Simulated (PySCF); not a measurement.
Gas-phase reaction: 2 C3H8 + H2 → 6 CH3

Method: PySCF energies (xtb for GFN2) plus ideal-gas RRHO corrections (1 bar). Table values come from the NASA 1993 polynomials. † marks an energy on the PBE0/def2-TZVP geometry and frequencies; other levels use their own. MP2 and CCSD(T) freeze the core. 6-31G* has spherical d functions here. Open shells (unrestricted): CH3 (multiplicity 2); the rest are closed-shell singlets. GFN2 has no spin-polarisation term. B3LYP is the form with VWN-RPA correlation. MP2 isn't extrapolated to the basis-set limit; its ΔH°(298 K) is 1115.6 kJ in def2-SVP and 1115.9 kJ in def2-TZVPP. CCSD(T) isn't extrapolated to the basis-set limit; its ΔH°(298 K) is 1073.4 kJ in def2-SVP and 1063.2 kJ in def2-TZVPP. The harmonic model lacks anharmonicity and excited electronic states, which grow with temperature; levels with a mode under 35 cm⁻¹ are left out. Internal rotation in C3H8 is treated as a harmonic vibration of one conformer, which makes the entropy rough.

| level | ΔH°(298 K), kJ | minus table | ΔG°(1800 K), kJ |
|---|---|---|---|
| table | 1090.8 | - | 189.7 |
| B3LYP/6-31G* | 1064.6 | -26.2 | 128.3 |
| BLYP/def2-TZVP† | 990.3 | -100.5 | 68.8 |
| CCSD(T)/def2-SVP† | 1073.4 | -17.4 | 151.9 |
| GFN2-xTB | 1517.6 | 426.8 | 591.5 |
| HF/6-31G* | 697.5 | -393.3 | -288.0 |
| MP2/def2-TZVPP† | 1115.9 | 25.1 | 194.4 |
| PBE/def2-TZVP† | 1079.5 | -11.3 | 158.0 |
| PBE0/def2-QZVP† | 1053.7 | -37.1 | 132.2 |
| PBE0/def2-SVP† | 1102.0 | 11.2 | 180.5 |
| r2SCAN/def2-TZVP† | 983.4 | -107.4 | 62.0 |
| LDA/def2-TZVP† | 1329.8 | 239.0 | 408.4 |
